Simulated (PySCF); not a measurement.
Input for PySCF: R-BP86/6-31G* on C2H6GeO (SMILES C=[CH][GeH2][OH]), a point of a torsion scan.

```python
from pyscf import gto, scf, dft, mp
from pyscf.data.elements import chemcore

mol = gto.M(
    atom='''
    C     1.73495752   -0.37706736    0.02709975
    C     0.74655707    0.37402720   -0.42892848
    Ge   -1.03862434    0.47871073    0.37477799
    O    -2.22030124    0.81938917   -0.86213672
    H     1.61387276   -1.00147216    0.89750111
    H     2.70605429   -0.40387363   -0.44492088
    H     0.91821165    0.98355040   -1.31012285
    H    -1.13623332    1.57081096    1.42046437
    H    -1.54313055   -0.81356878    0.93641694
    H    -2.09446658    1.60083762   -1.39578518
    ''',
    basis='6-31g*',
    cart=True,
    charge=0, spin=0, verbose=3, max_memory=1800)
mf = dft.RKS(mol, xc='b88,p86')
mf.conv_tol = 1e-8
mf.max_cycle = 100
mf.kernel()
if not mf.converged:
    mf = mf.newton().run(mf.mo_coeff, mf.mo_occ)
```

Program output:

```
converged SCF energy = -2232.00038311591
```

The run converged.

Cost: roughly 13 core-seconds.
